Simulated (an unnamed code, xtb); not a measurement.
One start, two levels: C4B2, start arrangement: ladder, atoms in the order B-C-C-C-B-C.

```xyz
6

B      1.5330    -0.8483     0.1189
C      1.4501     0.3071    -0.9417
C     -0.0414     0.5777    -0.5303
C      0.0414    -0.5777     0.5303
B     -1.4501    -0.3071     0.9417
C     -1.5330     0.8483    -0.1189
```
Charge 0, spin multiplicity 1.

With GFN2-xTB in xtb the first stationary point (minimum) lies 399.5 kJ/mol below the start; the atoms rearrange to a network that is planar, 6 bonds (2 B with 2 neighbours, 4 C with 2 neighbours); point group C2v.

### Question
What does PBE0-D3(BJ)/def2-TZVP, restricted (unnamed code) give from the same start?

### Answer
A different structure: the first stationary point (saddle of order 3, 349i, 296i, 156i cm⁻¹; C2v, probably held by the symmetry of the start) lies 278.2 kJ/mol below the start; after following the imaginary mode down by a further 231.5 kJ/mol, the atoms rearrange to a network that is three-dimensional, 7 bonds (1 B with 2 neighbours, 1 B with 3 neighbours, 3 C with 2 neighbours, 1 C with 3 neighbours); point group C1.
Bond lengths (Å): B1–C2 1.462, B1–C4 1.412, C2–C3 1.386, C3–B5 1.668, C3–C6 1.281, C4–B5 1.466, B5–C6 1.484; angles (°): C2–B1–C4 110.2, B1–C2–C3 102.9, C2–C3–B5 96.8, C2–C3–C6 154.8, B5–C3–C6 58.7, B1–C4–B5 91.9, C3–B5–C4 111.0, C3–B5–C6 47.5, C4–B5–C6 158.0, C3–C6–B5 73.8. The multiplicity was held at 1; other spin states were not compared, and one may lie lower.
PBE0-D3(BJ): Another start of this set ends 135.1 kJ/mol lower at this level (planar, 9 bonds (1 B with 3 neighbours, 1 B with 5 neighbours, 2 C with 2 neighbours, 2 C with 3 neighbours); C2v). Bonds are judged by distance (1.2 times the sum of covalent radii, 1.32 for bridging hydrogen, 1.5 where pieces are held stiffly; atoms across a flat four-ring of two O, N, S or halogen bridges, and doubly bridged s-block atoms, are not joined).
